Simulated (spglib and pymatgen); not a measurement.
Space group P4₂/mnm (No. 136); a = b = 6.1908 Å, c = 8.8520 Å, α = β = γ = 90.00°

```
atom  site  symmetry       x       y       z
----  ----  --------  ------  ------  ------
Cs      4d      -4..  0.0000  0.5000  0.2500
H       4e      2.mm  0.0000  0.0000  0.1865
H       4f      m.2m  0.1886  0.1886  0.0000
Pt      2a      m.mm  0.0000  0.0000  0.0000
```

Question: Expand the sites to the full conventional cell.

Answer: 14 atoms, in fractional coordinates:

| atom | x | y | z |
|---|---|---|---|
| Cs | 0.0000 | 0.5000 | 0.2500 |
| Cs | 0.0000 | 0.5000 | 0.7500 |
| Cs | 0.5000 | 0.0000 | 0.2500 |
| Cs | 0.5000 | 0.0000 | 0.7500 |
| H | 0.0000 | 0.0000 | 0.1865 |
| H | 0.0000 | 0.0000 | 0.8135 |
| H | 0.5000 | 0.5000 | 0.3135 |
| H | 0.5000 | 0.5000 | 0.6865 |
| H | 0.1886 | 0.1886 | 0.0000 |
| H | 0.3114 | 0.6886 | 0.5000 |
| H | 0.6886 | 0.3114 | 0.5000 |
| H | 0.8114 | 0.8114 | 0.0000 |
| Pt | 0.0000 | 0.0000 | 0.0000 |
| Pt | 0.5000 | 0.5000 | 0.5000 |

Coordinates from mp-643010 of the Materials Project (computed, not measured). By spglib and pymatgen, symprec 0.01 Å.
